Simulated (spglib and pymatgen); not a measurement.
Simulated powder pattern, Co Kα, λ = 1.79026 Å (kinematic, ideal powder, no thermal factors, no anomalous dispersion; the 14 strongest lines at most, above 1 %, up to 2θ = 90°):

| 2θ (°) | I/Imax (%) |
|---|---|
| 16.09 | 100 |
| 20.27 | 28 |
| 26.68 | 40 |
| 32.55 | 21 |
| 33.53 | 18 |
| 34.14 | 36 |
| 34.92 | 33 |
| 35.82 | 49 |
| 39.98 | 36 |
| 44.27 | 46 |
| 47.98 | 19 |
| 51.31 | 23 |
| 60.32 | 21 |
| 63.45 | 18 |

Question: To which candidate does the pattern belong?
(A) MgH4(ClO)2, C2/m (No. 12), a = 8.0511 Å, b = 8.4815 Å, c = 3.7030 Å, α = γ = 90.00°, β = 105.05°
(B) MnH4(ClO)2, C2/m (No. 12), a = 7.6948 Å, b = 8.8507 Å, c = 3.7486 Å, α = γ = 90.00°, β = 102.31°
(C) TmH2ClO2, P2₁/m (No. 11), a = 6.1877 Å, b = 3.5484 Å, c = 6.6350 Å, α = γ = 90.00°, β = 105.38°
(D) TmMoClO4, C2/m (No. 12), a = 10.2168 Å, b = 7.2414 Å, c = 6.8760 Å, α = γ = 90.00°, β = 107.54°

Answer: C, TmH2ClO2, P2₁/m (No. 11), a = 6.1877 Å, b = 3.5484 Å, c = 6.6350 Å, α = γ = 90.00°, β = 105.38°

Other candidates: TmMoClO4, DFT-relaxed, Materials Project mp-559178; MgH4(ClO)2, DFT-relaxed, Materials Project mp-24336; MnH4(ClO)2, DFT-relaxed, Materials Project mp-504548.

The structure is the DFT-relaxed one (GGA, GGA+U or r2SCAN) of Materials Project entry mp-1102060. Analysis: spglib and pymatgen, 0.01 Å.
